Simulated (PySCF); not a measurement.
The group X on SiF3-X is varied. Gas-phase values, no solvent. Strings in code marks are SMILES.

Calculation: PBE-D3(BJ)/def2-TZVP (PySCF). 

A: X = fluoro (`F[Si](F)(F)F`)
B: X = boryl (`B[Si](F)(F)F`)
C: X = iodo (`I[Si](F)(F)F`)
D: X = bromo
E: X = germyl (`F[Si](F)(F)[GeH3]`)
F: X = chloro (`[Si](F)(F)(Cl)F`)

A design calls for the lowest HOMO–LUMO gap in this set. Which member fits?

B (3.88 eV); next is C (5.52 eV).
